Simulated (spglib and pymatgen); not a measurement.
# Tb(Al₂Cu)₄ in I4/mmm

Space group I4/mmm (No. 139); a = 8.737 Å, b = 8.737 Å, c = 5.089 Å, α = 90.00°, β = 90.00°, γ = 90.00°

| atom | site | symmetry | x | y | z |
|---|---|---|---|---|---|
| Tb | 2a | 4/mmm | 0.0000 | 0.0000 | 0.0000 |
| Al | 8i | m2m. | 0.0000 | 0.3484 | 0.0000 |
| Al | 8j | m2m. | 0.0000 | 0.2193 | 0.5000 |
| Cu | 8f | ..2/m | 0.2500 | 0.2500 | 0.2500 |

In the conventional cell, repeated periodically, the Al atom at (0.0000, 0.3484, 0.0000) of the first cell is removed; no atom relaxes.

Task: Give the symmetry of the changed crystal and its independent sites.

Result: Orthorhombic, point group mm2 (order 4, from 16), Pearson symbol oP25. Geometry alone; nothing is said of energy. Sites in one of the equivalent settings:

Space group Pmm2 (No. 25); a = 5.0892 Å, b = 8.7373 Å, c = 8.7373 Å, α = 90.00°, β = 90.00°, γ = 90.00°

| atom | site | symmetry | x | y | z |
|---|---|---|---|---|---|
| Tb | 1a | mm2 | 0.0000 | 0.0000 | 0.0000 |
| Al | 2h | m.. | 0.5000 | 0.1516 | 0.5000 |
| Al | 1a | mm2 | 0.0000 | 0.0000 | 0.6516 |
| Al | 2g | m.. | 0.0000 | 0.2807 | 0.5000 |
| Al | 1c | mm2 | 0.5000 | 0.0000 | 0.7807 |
| Al | 1c | mm2 | 0.5000 | 0.0000 | 0.2193 |
| Cu | 4i | 1 | 0.7500 | 0.7500 | 0.7500 |
| Tb | 1d | mm2 | 0.5000 | 0.5000 | 0.5000 |
| Al | 2g | m.. | 0.0000 | 0.3484 | 0.0000 |
| Al | 1d | mm2 | 0.5000 | 0.5000 | 0.8484 |
| Al | 1d | mm2 | 0.5000 | 0.5000 | 0.1516 |
| Al | 2h | m.. | 0.5000 | 0.2193 | 0.0000 |
| Al | 1b | mm2 | 0.0000 | 0.5000 | 0.2807 |
| Al | 1b | mm2 | 0.0000 | 0.5000 | 0.7193 |
| Cu | 4i | 1 | 0.2500 | 0.2500 | 0.2500 |

Coordinates from mp-1104741 of the Materials Project (computed, not measured). Analysis: spglib and pymatgen, 0.01 Å.
